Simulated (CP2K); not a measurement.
Band structure of LaP₂Ru₂ (P1, 5 atoms in the cell).

```xyz
5
Lattice="6.1713 0.0000 0.0000 3.5455 5.0511 0.0000 -4.8584 -2.5256 2.8464" Properties=species:S:1:pos:R:3 pbc="T T T"
La    -0.1136    -0.0230     0.0512
P      6.3402     3.2965    -0.0229
P      3.4723     1.7972     0.0051
Ru     3.0570    -0.0209     1.4094
Ru     1.8192     2.5268     1.4036
```

Level of theory: PBEsol, GPW, DZVP-MOLOPT-SR-GTH basis, GTH-PBE potentials (GTH_POTENTIALS) in CP2K.

Settings: CUTOFF = 500 Ry; REL_CUTOFF = 40 Ry; SMEAR/METHOD = FERMI_DIRAC; ELECTRONIC_TEMPERATURE = 580.23 K; KPOINTS/SCHEME = MONKHORST-PACK 4 4 6; GAMMA_CENTERED = T; XC_FUNCTIONAL = PBE:PBESOL; La/BASIS_SET = DZVP-MOLOPT-SR-GTH-q11; La/POTENTIAL = GTH-PBE-q11; P/BASIS_SET = DZVP-MOLOPT-SR-GTH-q5; P/POTENTIAL = GTH-PBE-q5; Ru/BASIS_SET = DZVP-MOLOPT-SR-GTH-q16; Ru/POTENTIAL = GTH-PBE-q16; METHOD = GPW.

The starting cell comes from a database of computed structures (which also holds hypothetical and non-ambient phases and stackings), without a prior relaxation at this level. Its atoms were displaced at random from the sites of space group no. 139. Spin polarisation is off; with an odd number of electrons in the cell that forces a metal, and a magnetic state may lie lower. Values carry the incompleteness of an atom-centred basis. The potentials were made for another functional than the one used.

Levels in eV from the Fermi level, bands 24 to 29:
```
point     24     25     26     27     28    29
-----  -----  -----  -----  -----  -----  ----
Γ      -0.92  -0.80  -0.70  -0.46   1.05  2.40
X      -1.81  -1.32  -1.15  -0.79  -0.73  1.31
Y      -1.98  -1.24  -0.99  -0.76  -0.63  1.31
S      -2.33  -2.20  -0.37   0.45   0.53  1.70
Z      -0.73  -0.03  -0.02   0.99   1.05  1.42
S1     -2.33  -2.20  -0.37   0.45   0.53  1.70
N      -2.44  -1.86  -1.44   0.34   1.08  1.67
P      -1.33  -1.28  -1.22  -1.14  -0.79  1.32
Y1     -1.98  -1.24  -0.99  -0.77  -0.62  1.32
```

Bands cross the Fermi level along this path, so the cell is metallic at this level.

Higher empty bands are left out: an atom-centred basis made for the valence describes them poorly.
